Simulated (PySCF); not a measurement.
Gas-phase reaction: 3 SiI2 + 3 H2 = 2 SiHI3 + SiH4

Computed with PySCF and rigid-rotor harmonic-oscillator thermochemistry at 1 bar. The comparison is the NASA 1993 polynomial table, which mixes measured and estimated data. † marks an energy on the PBE0/def2-TZVP geometry and frequencies. All species are closed-shell singlets. I: scalar-relativistic def2 core potential, no spin-orbit coupling. The table's entry may be an old estimate for SiI2, SiHI3 (not checked at source).

PBE0/def2-SVP† gives ΔH°(298 K) = -431.6 kJ.

**Question.** What does PBE0/def2-QZVP† give, and where does the table lie?

**Answer.** PBE0/def2-QZVP†: -423.7 kJ. Table: -392.1 kJ.
